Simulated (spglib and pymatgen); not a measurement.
Space group Ibam (No. 72); a = 5.958 Å, b = 9.562 Å, c = 5.552 Å, α = β = γ = 90.00°

```csv
atom,site,symmetry,x,y,z
Na,4b,222,0.0000,0.5000,0.2500
Cu,4c,..2/m,0.0000,0.0000,0.0000
Cu,8e,-1,0.2500,0.2500,0.2500
O,8j,..m,0.2449,0.3810,0.0000
```

Problem. List the spots of the zero-order Laue zone for the beam along [110].

Solution. one of each Friedel pair, out to 0.82 1/Å (kinematic intensities, thin crystal, no double diffraction; above 0.5 % of the strongest):

| hkl | g (1/Å) | d (Å) | I (%) |
|---|---|---|---|
| 1 -1 0 | 0.198 | 5.056 | 1.8 |
| 002 | 0.360 | 2.776 | 4.0 |
| 2 -2 0 | 0.396 | 2.528 | 100 |
| 1 -1 2 | 0.411 | 2.433 | 17 |
| 1 -1 -2 | 0.411 | 2.433 | 17 |
| 2 -2 2 | 0.535 | 1.869 | 13 |
| 2 -2 -2 | 0.535 | 1.869 | 13 |
| 3 -3 0 | 0.593 | 1.685 | 1.2 |
| 3 -3 2 | 0.694 | 1.441 | 7.0 |
| 3 -3 -2 | 0.694 | 1.441 | 7.0 |
| 004 | 0.720 | 1.388 | 61 |
| 1 -1 4 | 0.747 | 1.339 | 0.9 |
| 1 -1 -4 | 0.747 | 1.339 | 0.9 |
| 4 -4 0 | 0.791 | 1.264 | 20 |
| 2 -2 4 | 0.822 | 1.217 | 30 |
| 2 -2 -4 | 0.822 | 1.217 | 30 |

Coordinates from mp-1101713 of the Materials Project (computed, not measured). (spglib and pymatgen; tolerance 0.01 Å.)
